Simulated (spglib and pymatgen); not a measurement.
# ZrVFe: a form to analyse

ZrVFe: orthorhombic, a = 8.3194 Å, b = 5.1296 Å, c = 8.7335 Å, α = 90.00°, β = 90.00°, γ = 90.00°.

Q: Compute d for (-1 -1 3) and (132) and their interplanar angle.

A: d(-1 -1 3) = 2.422 Å, d(132) = 1.564 Å, angle between normals 100.9°; both lie in the zone [-11 5 -2].

Q: Give the spacings of the planes (-2 0 3) and (302) and the angle between them.

A: d(-2 0 3) = 2.385 Å, d(302) = 2.341 Å, angle between normals 92.6°; both lie in the zone [010].

Q: Give the spacings of the planes (-1 0 1) and (3 -2 -1) and the angle between them.

A: d(-1 0 1) = 6.024 Å, d(3 -2 -1) = 1.841 Å, angle between normals 128.8°; both lie in the zone [111].

Structure: Materials Project mp-1215241, relaxed with DFT. (spglib and pymatgen; tolerance 0.01 Å.)
